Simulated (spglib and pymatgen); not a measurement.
# Ba2SnS4 in P2₁/c

```cif
data_Ba8S16Sn4
_chemical_formula_sum 'Ba8 Sn4 S16'
_space_group_name_H-M_alt 'P21/c'
_space_group_IT_number 14
_space_group_name_Hall '-P 2ybc'
_cell_length_a 8.58680
_cell_length_b 8.65024
_cell_length_c 12.12655
_cell_angle_alpha 90.000
_cell_angle_beta 112.790
_cell_angle_gamma 90.000
loop_
_space_group_symop_operation_xyz
  'x, y, z'
  '-x, -y, -z'
  '-x, y+1/2, -z+1/2'
  'x, -y+1/2, z+1/2'
loop_
_atom_site_label
_atom_site_type_symbol
_atom_site_symmetry_multiplicity
_atom_site_Wyckoff_symbol
_atom_site_fract_x
_atom_site_fract_y
_atom_site_fract_z
_atom_site_occupancy
Ba1 Ba 4 e 0.04125 0.80733 0.35007 1
Ba2 Ba 4 e 0.57473 0.37660 0.33503 1
Sn1 Sn 4 e 0.29987 0.18820 0.49051 1
S1 S 4 e 0.24681 0.51459 0.10753 1
S2 S 4 e 0.26970 0.10209 0.29571 1
S3 S 4 e 0.08844 0.38168 0.44599 1
S4 S 4 e 0.57107 0.19356 0.09745 1
```

Problem. Do the factor-group analysis of the Γ-point phonons.

Solution. Point group 2/m, 28 atoms in the primitive cell, 84 modes. Γ = 21Ag + 21Bg + 21Au + 21Bu. Acoustic: Au + 2Bu. IR active: 20Au + 19Bu. Raman active: 21Ag + 21Bg. Silent: none. (Labels as in phonopy's character tables, standard setting.)

The structure is the DFT-relaxed one (GGA, GGA+U or r2SCAN) of Materials Project entry mp-541832. By spglib and pymatgen, symprec 0.01 Å.
